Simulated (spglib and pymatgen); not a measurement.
The cell below is in an arbitrary setting: basis, origin, orientation and order of atoms are not standard.

```yaml
crystal:
  lattice:
    - [0.27215, -2.94447, 3.42885]
    - [0.89095, -5.03493, -4.39439]
    - [9.27004, 6.46502, 4.81596]
  atoms:
    - { symbol: Pr, position: [0.03357, 0.84298, 0.61706] }
    - { symbol: Pr, position: [0.03357, 0.53394, 0.80802] }
    - { symbol: Pr, position: [0.53357, 0.09504, 0.30802] }
    - { symbol: Pr, position: [0.53357, 0.40408, 0.11706] }
    - { symbol: Zn, position: [0.53357, 0.74314, 0.00973] }
    - { symbol: Zn, position: [0.53357, 0.23002, 0.81502] }
    - { symbol: Zn, position: [0.53357, 0.89464, 0.85351] }
    - { symbol: Zn, position: [0.53357, 0.64876, 0.41535] }
    - { symbol: Zn, position: [0.03357, 0.82532, 0.35351] }
    - { symbol: Zn, position: [0.03357, 0.70800, 0.11006] }
    - { symbol: Zn, position: [0.53357, 0.11270, 0.57157] }
    - { symbol: Zn, position: [0.03357, 0.28926, 0.50973] }
    - { symbol: Zn, position: [0.03357, 0.04338, 0.07157] }
    - { symbol: Zn, position: [0.53357, 0.52506, 0.61006] }
    - { symbol: Zn, position: [0.03357, 0.19488, 0.91535] }
    - { symbol: Zn, position: [0.03357, 0.41296, 0.31502] }
```

**Question.** What is the symmetry of this crystal? Give space group, standard cell and sites.

**Answer.** Orthorhombic, point group mmm, Pearson symbol oP16; the primitive cell holds 16 atoms. Sites, in one of the equivalent choices of origin:

Space group Pnma (No. 62); a = 6.742 Å, b = 4.528 Å, c = 10.270 Å, α = β = γ = 90.00°

```json
[
 {"atom": "Pr", "site": "4c", "symmetry": ".m.", "x": "0.2195", "y": "0.7500", "z": "0.3455"},
 {"atom": "Zn", "site": "4c", "symmetry": ".m.", "x": "0.0347", "y": "0.2500", "z": "0.1090"},
 {"atom": "Zn", "site": "4c", "symmetry": ".m.", "x": "0.4085", "y": "0.2500", "z": "0.1475"},
 {"atom": "Zn", "site": "4c", "symmetry": ".m.", "x": "0.2269", "y": "0.2500", "z": "0.5472"}
]
```

The structure is the DFT-relaxed one (GGA, GGA+U or r2SCAN) of Materials Project entry mp-1188870. (spglib and pymatgen; tolerance 0.01 Å.)
